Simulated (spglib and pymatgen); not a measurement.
Space group P-62m (No. 189); a = 12.627 Å, b = 12.627 Å, c = 4.014 Å, α = 90.00°, β = 90.00°, γ = 120.00°

```json
[
 {"atom": "Nd", "site": "3g", "symmetry": "m2m", "x": "0.8157", "y": "0.8157", "z": "0.5000"},
 {"atom": "Nd", "site": "2c", "symmetry": "-6..", "x": "0.3333", "y": "0.6667", "z": "0.0000"},
 {"atom": "P", "site": "3f", "symmetry": "m2m", "x": "0.1867", "y": "0.1867", "z": "0.0000"},
 {"atom": "P", "site": "6k", "symmetry": "m..", "x": "0.3064", "y": "0.4763", "z": "0.5000"},
 {"atom": "P", "site": "3f", "symmetry": "m2m", "x": "0.0000", "y": "0.3743", "z": "0.0000"},
 {"atom": "Ru", "site": "3f", "symmetry": "m2m", "x": "0.0000", "y": "0.5548", "z": "0.0000"},
 {"atom": "Ru", "site": "3g", "symmetry": "m2m", "x": "0.2844", "y": "0.2844", "z": "0.5000"},
 {"atom": "Ru", "site": "6j", "symmetry": "m..", "x": "0.1937", "y": "0.3779", "z": "0.0000"},
 {"atom": "Ru", "site": "6k", "symmetry": "m..", "x": "0.1248", "y": "0.4906", "z": "0.5000"},
 {"atom": "Ru", "site": "1a", "symmetry": "-62m", "x": "0.0000", "y": "0.0000", "z": "0.0000"}
]
```

Question: Which lines does a powder of this crystal give with neutron radiation (λ = 1.5401 Å)?

Answer: Simulated powder pattern, neutron, λ = 1.5401 Å (kinematic, ideal powder, no thermal factors, coherent scattering alone; the 30 strongest lines at most, above 1 %, up to 2θ = 90°):

| 2θ (°) | d (Å) | I/Imax (%) | hkl |
|---|---|---|---|
| 33.16 | 2.699 | 6.7 | (3 0 -3 1) |
| 36.16 | 2.481 | 100 | (2 2 -4 1) |
| 37.11 | 2.420 | 36 | (3 1 -4 1) |
| 37.65 | 2.386 | 13 | (4 1 -5 0) |
| 41.23 | 2.187 | 10 | (5 0 -5 0) |
| 44.10 | 2.051 | 14 | (4 1 -5 1) |
| 45.12 | 2.007 | 44 | (0002) |
| 46.17 | 1.964 | 19 | (5 1 -6 0) |
| 47.28 | 1.921 | 32 | (5 0 -5 1) |
| 49.99 | 1.823 | 30 | (6 0 -6 0) |
| 55.98 | 1.641 | 20 | (4 3 -7 1) |
| 60.00 | 1.540 | 7.2 | (6 1 -7 1) |
| 60.18 | 1.536 | 12 | (4 1 -5 2) |
| 62.76 | 1.479 | 10 | (5 0 -5 2) |
| 63.23 | 1.469 | 7.8 | (4 4 -8 1) |
| 66.54 | 1.404 | 21 | (5 1 -6 2) |
| 68.83 | 1.362 | 17 | (7 1 -8 1) |
| 69.60 | 1.349 | 36 | (6 0 -6 2) |
| 70.21 | 1.339 | 7.6 | (4 3 -7 2) |
| 72.45 | 1.303 | 6.8 | (6 3 -9 1) |
| 74.82 | 1.268 | 17 | (7 2 -9 1) |
| 75.16 | 1.263 | 11 | (5 5 -10 0) |
| 77.37 | 1.232 | 30 | (2 2 -4 3) |
| 77.96 | 1.224 | 11 | (3 1 -4 3) |
| 80.06 | 1.197 | 19 | (6 4 -10 1) |
| 81.78 | 1.176 | 15 | (7 3 -10 1) |
| 84.41 | 1.146 | 12 | (9 1 -10 0)+(6 5 -11 0) |
| 84.86 | 1.141 | 14 | (5 0 -5 3) |
| 85.55 | 1.134 | 6.6 | (7 4 -11 0) |
| 88.63 | 1.102 | 15 | (6 5 -11 1)+(9 1 -10 1) |

Coordinates from mp-1202750 of the Materials Project (computed, not measured). (spglib and pymatgen; tolerance 0.01 Å.)
